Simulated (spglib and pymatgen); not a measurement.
Simulated powder pattern, Cu Kα1, λ = 1.54056 Å (kinematic, ideal powder, no thermal factors, no anomalous dispersion; the 14 strongest lines at most, above 1 %, up to 2θ = 90°):

```
2θ (°)  I/Imax (%)
------  ----------
13.35          8.3
15.43          8.4
21.89          100
31.15           51
38.39           48
44.63           36
50.24           23
55.42           12
60.30           27
69.43           13
73.79           16
78.04          6.6
82.24           12
86.39           15
```

Q: Pick the candidate that matches the pattern.
A. Cs2LiBiCl6, Fm-3m (No. 225), a = b = c = 10.7555 Å, α = β = γ = 90.00°
B. Cs2InBiCl6, Fm-3m (No. 225), a = b = c = 11.4766 Å, α = β = γ = 90.00°
C. Cs2InBiI6, Fm-3m (No. 225), a = b = c = 12.7091 Å, α = β = γ = 90.00°
D. Cs2InBiBr6, Fm-3m (No. 225), a = b = c = 11.9506 Å, α = β = γ = 90.00°

A: B, Cs2InBiCl6, Fm-3m (No. 225), a = b = c = 11.4766 Å, α = β = γ = 90.00°

Other candidates: Cs2InBiBr6, DFT-relaxed, Materials Project mp-1112892; Cs2InBiI6, DFT-relaxed, Materials Project mp-1112890; Cs2LiBiCl6, DFT-relaxed, Materials Project mp-1111851.

Structure: Materials Project mp-1112889, relaxed with DFT. Worked out with spglib and pymatgen to 0.01 Å.
